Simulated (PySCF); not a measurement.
Gas-phase reaction: Ti(OH)4 + 2 HCl = TiCl2(OH)2 + 2 OH + H2

Computed with PySCF (xtb for GFN2) and rigid-rotor harmonic-oscillator thermochemistry at 1 bar. † marks an energy on the PBE0/def2-TZVP geometry and frequencies; other levels use their own. Open shells (unrestricted): OH (multiplicity 2, electronic degeneracy 4); the rest are closed-shell singlets. GFN2 has no spin-polarisation term. Spin-orbit splitting is ignored; it lowers the true energy and changes the entropy of OH. Ti(OH)4, TiCl2(OH)2: computed as isolated molecules; such fragments, hydroxides, amides, oligomers or adducts are transient or little studied in the gas. The harmonic model lacks anharmonicity and excited electronic states, which grow with temperature; levels with a mode under 35 cm⁻¹ are left out. Soft modes under 120 cm⁻¹ make the harmonic entropy rough for TiCl2(OH)2. Warning, point group unlike the PBE0 one: TiCl2(OH)2 (GFN2-xTB).

| level | ΔE electronic, kJ | ΔH°(298 K), kJ | ΔS°(298 K), J/K | ΔG°(1000 K), kJ |
|---|---|---|---|---|
| GFN2-xTB | 655 | 645 | 103 | 543 |
| M06-2X/def2-TZVP† | 514 | 495 | 140 | 354 |
| PBE/def2-SVP | 538 | 519 | 143 | 374 |
| PBE/def2-TZVP† | 527 | 508 | 140 | 366 |
| r2SCAN/def2-TZVP† | 488 | 469 | 140 | 327 |
ΔH° is lowest at r2SCAN/def2-TZVP† and highest at GFN2-xTB. No reference value is set beside these.
